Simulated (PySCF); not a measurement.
Gas-phase reaction: 2 Br₂ + SiH₂ = SiHBr₃ + HBr

Method: PySCF energies (xtb for GFN2) plus ideal-gas RRHO corrections (1 bar). The comparison is the NASA 1993 polynomial table, which mixes measured and estimated data. † marks an energy on the PBE0/def2-TZVP geometry and frequencies; other levels use their own. MP2 and CCSD(T) freeze the core. All species are closed-shell singlets. Br: all electrons, no relativistic terms. MP2 isn't extrapolated to the basis-set limit. CCSD(T) isn't extrapolated to the basis-set limit. The table's entry may be an old estimate for SiH₂, SiHBr₃ (not checked at source).

| level | ΔH°(298 K), kJ |
|---|---|
| table | -646.5 |
| CCSD(T)/def2-SVP† | -661.0 |
| CCSD(T)/def2-TZVPP† | ? |
| GFN2-xTB | ? |
| M06-2X/def2-TZVP† | ? |
| MP2/def2-TZVPP† | ? |
| PBE/def2-TZVP† | -644.5 |
| PBE0/def2-QZVP† | -671.9 |

Problem. Some entries are withheld; supply them.

Solution. 
- CCSD(T)/def2-TZVPP†, ΔH°(298 K), kJ: -676.8
- GFN2-xTB, ΔH°(298 K), kJ: -483.8
- M06-2X/def2-TZVP†, ΔH°(298 K), kJ: -671.4
- MP2/def2-TZVPP†, ΔH°(298 K), kJ: -729.7
